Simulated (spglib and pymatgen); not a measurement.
Space group P2/c (No. 13); a = 4.664 Å, b = 5.770 Å, c = 5.009 Å, α = 90.00°, β = 91.38°, γ = 90.00°

| atom | site | symmetry | x | y | z |
|---|---|---|---|---|---|
| Cu | 2f | 2 | 0.5000 | 0.3355 | 0.2500 |
| W | 2e | 2 | 0.0000 | 0.1751 | 0.7500 |
| O | 4g | 1 | 0.2602 | 0.6233 | 0.4073 |
| O | 4g | 1 | 0.2193 | 0.1070 | 0.4322 |

Q: Treat the ions as point charges Cu +2, W +6, O -2: what are the Madelung potentials and the lattice sum per formula unit?

A: Ewald energy -307.76 eV per CuWO4 (-29694 kJ/mol). Potentials: Cu (2f) -29.00 V, W (2e) -58.41 V, O (4g at 0.260, 0.623, 0.407) 23.76 V, O (4g at 0.219, 0.107, 0.432) 28.01 V (zero of potential: the cell average). This is the point-charge term alone, without repulsion, polarisation or covalency.

The structure is the DFT-relaxed one (GGA, GGA+U or r2SCAN) of Materials Project entry mp-1103369. By spglib and pymatgen, symprec 0.01 Å.
